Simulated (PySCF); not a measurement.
Gas-phase reaction: 2 BI₃ + 4 H = 3 I₂ + 2 BH₂

Method: PySCF energies plus ideal-gas RRHO corrections (1 bar). S°(298 K) at PBE0/def2-TZVP differs from the NASA 1993 table for BH₂ (+14 J/mol/K); whether the harmonic model or the table's entry is off was not settled. † marks an energy on the PBE0/def2-TZVP geometry and frequencies. MP2 and CCSD(T) freeze the core. Open shells (unrestricted): H (multiplicity 2), BH₂ (multiplicity 2); the rest are closed-shell singlets. B3LYP is the form with VWN-RPA correlation. I: scalar-relativistic def2 core potential, no spin-orbit coupling. MP2 isn't extrapolated to the basis-set limit; its ΔH°(298 K) is 103.5 kJ in def2-SVP and 87.7 kJ in def2-TZVPP. CCSD(T) isn't extrapolated to the basis-set limit; its ΔH°(298 K) is 9.9 kJ in def2-SVP and -26.3 kJ in def2-TZVPP. The harmonic model lacks anharmonicity and excited electronic states, which grow with temperature; levels with a mode under 35 cm⁻¹ are left out. Soft modes under 120 cm⁻¹ make the harmonic entropy rough for BI₃.

```json
[
 {"level": "B3LYP/def2-TZVP†", "ΔE electronic, kJ": "-201", "ΔH°(298 K), kJ": "-156", "ΔS°(298 K), J/K": "11", "ΔG°(1200 K), kJ": "-132"},
 {"level": "CCSD(T)/def2-TZVPP†", "ΔE electronic, kJ": "-72", "ΔH°(298 K), kJ": "-26", "ΔS°(298 K), J/K": "11", "ΔG°(1200 K), kJ": "-2"},
 {"level": "MP2/def2-SVP†", "ΔE electronic, kJ": "58", "ΔH°(298 K), kJ": "103", "ΔS°(298 K), J/K": "11", "ΔG°(1200 K), kJ": "128"},
 {"level": "MP2/def2-TZVPP†", "ΔE electronic, kJ": "42", "ΔH°(298 K), kJ": "88", "ΔS°(298 K), J/K": "11", "ΔG°(1200 K), kJ": "112"},
 {"level": "LDA/def2-TZVP†", "ΔE electronic, kJ": "-38", "ΔH°(298 K), kJ": "8", "ΔS°(298 K), J/K": "11", "ΔG°(1200 K), kJ": "32"},
 {"level": "ωB97X-V/def2-TZVP†", "ΔE electronic, kJ": "-111", "ΔH°(298 K), kJ": "-65", "ΔS°(298 K), J/K": "11", "ΔG°(1200 K), kJ": "-41"}
]
```
ΔH° is lowest at B3LYP/def2-TZVP† and highest at MP2/def2-SVP†. No reference value is set beside these.
